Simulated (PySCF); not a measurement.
Gas-phase reaction: AlCl3 + 6 H + 2 Al → 3 AlH2Cl

Energies from PySCF, thermal terms from the rigid-rotor harmonic-oscillator model, ideal gas at 1 bar. † marks an energy on the PBE0/def2-TZVP geometry and frequencies; other levels use their own. MP2 freezes the core. 6-31G* has spherical d functions here. Open shells (unrestricted): H (multiplicity 2), Al (multiplicity 2, electronic degeneracy 6); the rest are closed-shell singlets. Spin-orbit splitting is ignored; it lowers the true energy and changes the entropy of Al. B3LYP is the form with VWN-RPA correlation. AlH2Cl: computed as isolated molecules; such fragments, hydroxides, amides, oligomers or adducts are transient or little studied in the gas. MP2 isn't extrapolated to the basis-set limit; its ΔH°(298 K) is -1609.1 kJ in def2-SVP and -1666.2 kJ in def2-TZVPP. The harmonic model lacks anharmonicity and excited electronic states, which grow with temperature; levels with a mode under 35 cm⁻¹ are left out.

```
level               ΔE electronic, kJ  ΔH°(298 K), kJ  ΔS°(298 K), J/K  ΔG°(1600 K), kJ
------------------  -----------------  --------------  ---------------  ---------------
B3LYP/def2-TZVP†                -1807           -1737             -572             -745
HF/6-31G*                       -1422           -1346             -572             -348
MP2/def2-SVP†                   -1679           -1609             -572             -617
PBE/def2-TZVP†                  -1731           -1660             -572             -669
PBE0/def2-SVP†                  -1744           -1674             -572             -682
r2SCAN/def2-TZVP†               -1794           -1724             -572             -732
ωB97X-V/def2-TZVP†              -1824           -1754             -572             -762
```
ΔH° is lowest at ωB97X-V/def2-TZVP† and highest at HF/6-31G*. No reference value is set beside these.
